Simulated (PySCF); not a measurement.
Method: PBE-D3(BJ)/def2-TZVP // PBE-D3(BJ)/def2-SVP in PySCF. All species are isolated molecules in the gas phase. One relaxed conformer stands for a flexible species; it need not be the lowest. 

Reference species: [Sc(N(CH3)2)2(Br)] (neutral, multiplicity 1).

The coordination number comes out as 5 and the charge on the central atom (meta-Löwdin) is 1.05 e. The HOMO is -5.10 eV and the charge on the central atom (Mulliken) is 0.91 e.

Changed species: [Sc(N(CH3)2)(Br)2] (2 of 3 N(CH3)2 replaced by Br; the reference has 1 of 3 N(CH3)2 replaced by Br).

Q: What does the change do to the coordination number, charge on the central atom (meta-Löwdin), HOMO and charge on the central atom (Mulliken)?

A: the coordination number stays essentially unchanged; the charge on the central atom (meta-Löwdin) goes up by 0.04 e, to 1.09 e; the HOMO falls by 0.75 eV, to -5.85 eV; the charge on the central atom (Mulliken) goes up by 0.04 e, to 0.95 e.
